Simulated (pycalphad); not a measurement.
An equivalent pycalphad script:

```python
from pycalphad import Database, equilibrium, calculate, variables as v
import numpy as np
db = Database('COST507.tdb')
comps = ['ZR', 'SN', 'VA']
phases = ['BCC_A2', 'BCT_A5', 'HCP_A3', 'LIQUID', 'OMEGA', 'SN2ZR', 'SN3ZR5', 'SNZR4']
eq = equilibrium(db, comps, phases, {v.X('SN'): 0.0458, v.T: np.arange(2000, 499, -50), v.P: 101325, v.N: 1}, output=['HM', 'SM'])
```

All values are pycalphad results on the COST 507 light-alloy database (1999) (1 atm), not direct measurements. The data set is of 1999 and partly superseded. Phase fractions are per mole of atoms. Diffusion is slow at the low end, where real alloys seldom reach equilibrium.

Results at three of the temperatures:

```
T = 1800.00 K, P = 101325 Pa, N = 1 mol of atoms
G = -138262 J/mol, H = 43459 J/mol, S = 100.96 J/(mol K)  (SER reference)
chemical potentials (J/mol): Zr -124334, Sn -428436
phase             fraction      x(Zr)      x(Sn)
BCC_A2              1.0000     0.9542     0.0458
```

```
T = 1450.00 K, P = 101325 Pa, N = 1 mol of atoms
G = -104063 J/mol, H = 32712 J/mol, S = 94.33 J/(mol K)  (SER reference)
chemical potentials (J/mol): Zr -91788, Sn -359785
phase             fraction      x(Zr)      x(Sn)
BCC_A2              1.0000     0.9542     0.0458
```

```
T = 600.00 K, P = 101325 Pa, N = 1 mol of atoms
G = -38188 J/mol, H = -2408 J/mol, S = 59.63 J/(mol K)  (SER reference)
chemical potentials (J/mol): Zr -26693, Sn -277672
phase             fraction      x(Zr)      x(Sn)
HCP_A3              0.7715     0.9999   0.000137
SNZR4               0.2285     0.8000     0.2000
```

Changes of the phase set, refined by bisection:

```
T (°C)  phases above  phases below
------  ------------  ------------
1726.4  bcc + liquid           bcc
1060.5           bcc   bcc + SNZR4
980.8    bcc + SNZR4     bcc + hcp
944.1      bcc + hcp           hcp
907.8            hcp   hcp + SNZR4
```

Database names, with the compositions (at.%) that they take in these runs: SNZR4: Zr 80 Sn 20. BCC_A2 is bcc; HCP_A3 is hcp.
